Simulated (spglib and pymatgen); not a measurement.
**Ag5P(S2Cl)2 in Amm2**

Space group Amm2 (No. 38); a = 7.488 Å, b = 11.244 Å, c = 6.334 Å, α = β = γ = 90.00°

```csv
atom,site,symmetry,x,y,z
Ag,8f,1,0.2187,0.1910,0.1291
Ag,2b,mm2,0.5000,0.5000,0.0953
P,2a,mm2,0.0000,0.0000,0.5389
S,4c,.m.,0.2278,0.0000,0.3500
S,4d,m..,0.0000,0.3520,0.2373
Cl,4e,m..,0.5000,0.3277,0.3843
```

The cell is strained by +3 % along [111]; perpendicular directions and fractional coordinates are kept.

Give the symmetry of the changed crystal and its independent sites.

Triclinic, point group 1 (order 1, from 4), Pearson symbol aP12. (No energy is implied.) Sites in one of the equivalent settings:

Space group P1 (No. 1); a = 6.3682 Å, b = 6.4919 Å, c = 7.5447 Å, α = 90.77°, β = 90.73°, γ = 118.27°

```csv
atom,site,symmetry,x,y,z
Ag,1a,1,0.9382,0.6181,0.7813
Ag,1a,1,0.3201,0.3819,0.2187
Ag,1a,1,0.9382,0.6181,0.2187
Ag,1a,1,0.3201,0.3819,0.7813
Ag,1a,1,0.5953,0.0000,0.5000
P,1a,1,0.5389,0.0000,0.0000
S,1a,1,0.3500,0.0000,0.7722
S,1a,1,0.3500,0.0000,0.2278
S,1a,1,0.5893,0.7040,0.0000
S,1a,1,0.8853,0.2960,0.0000
Cl,1a,1,0.0565,0.3445,0.5000
Cl,1a,1,0.7120,0.6555,0.5000
```

Structure: Materials Project mp-559847, relaxed with DFT. Analysis: spglib and pymatgen, 0.01 Å.
